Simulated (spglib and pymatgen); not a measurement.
**Sc₂Al₃Ru: one structure**

Sc₂Al₃Ru: hexagonal, a = 5.2776 Å, b = 5.2776 Å, c = 8.5397 Å, α = 90.00°, β = 90.00°, γ = 120.00°.

### Question
Give the spacings of the planes (321) and (3 -1 -1) and the angle between them.

### Answer
d(321) = 1.041 Å, d(3 -1 -1) = 1.693 Å, angle between normals 46.1°; both lie in the zone [-1 6 -9].

### Question
Give the spacings of the planes (0 -1 3) and (310) and the angle between them.

### Answer
d(0 -1 3) = 2.416 Å, d(310) = 1.268 Å, angle between normals 111.5°; both lie in the zone [-1 3 1].

### Question
Give the spacings of the planes (-2 3 1) and (1 0 -1) and the angle between them.

### Answer
d(-2 3 1) = 1.693 Å, d(1 0 -1) = 4.030 Å, angle between normals 104.9°; both lie in the zone [-3 -1 -3].

The structure is the DFT-relaxed one (GGA, GGA+U or r2SCAN) of Materials Project entry mp-10911. (spglib and pymatgen; tolerance 0.01 Å.)
